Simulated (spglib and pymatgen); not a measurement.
Space group P31m (No. 157); a = b = 5.371 Å, c = 7.378 Å, α = β = 90.00°, γ = 120.00°

```
atom  site  symmetry       x       y       z
----  ----  --------  ------  ------  ------
Mg      3c       ..m  0.6685  0.6685  0.4588
Si      2b       3..  0.3333  0.6667  0.0772
H       1a       3.m  0.0000  0.0000  0.1770
H       3c       ..m  0.3495  0.3495  0.7228
O       1a       3.m  0.0000  0.0000  0.3081
O       2b       3..  0.3333  0.6667  0.2954
O       3c       ..m  0.4885  0.4885  0.9941
O       3c       ..m  0.3353  0.3353  0.5915
```

Task: Which reflections appear in the electron diffraction pattern down [1 -1 0]?

Result: one of each Friedel pair, out to 0.74 1/Å (kinematic intensities, thin crystal, no double diffraction; above 0.5 % of the strongest):

| hkl | g (1/Å) | d (Å) | I (%) |
|---|---|---|---|
| 001 | 0.136 | 7.378 | 49 |
| 002 | 0.271 | 3.689 | 90 |
| 110 | 0.372 | 2.686 | 4.2 |
| 111 | 0.396 | 2.524 | 18 |
| 1 1 -1 | 0.396 | 2.524 | 100 |
| 003 | 0.407 | 2.459 | 14 |
| 112 | 0.461 | 2.171 | 6.3 |
| 1 1 -2 | 0.461 | 2.171 | 49 |
| 004 | 0.542 | 1.844 | 15 |
| 113 | 0.551 | 1.814 | 3.9 |
| 1 1 -3 | 0.551 | 1.814 | 39 |
| 114 | 0.658 | 1.520 | 34 |
| 1 1 -4 | 0.658 | 1.520 | 17 |
| 005 | 0.678 | 1.476 | 4.5 |
| 220 | 0.745 | 1.343 | 9.0 |

The structure is the DFT-relaxed one (GGA, GGA+U or r2SCAN) of Materials Project entry mp-23764. (spglib and pymatgen; tolerance 0.01 Å.)
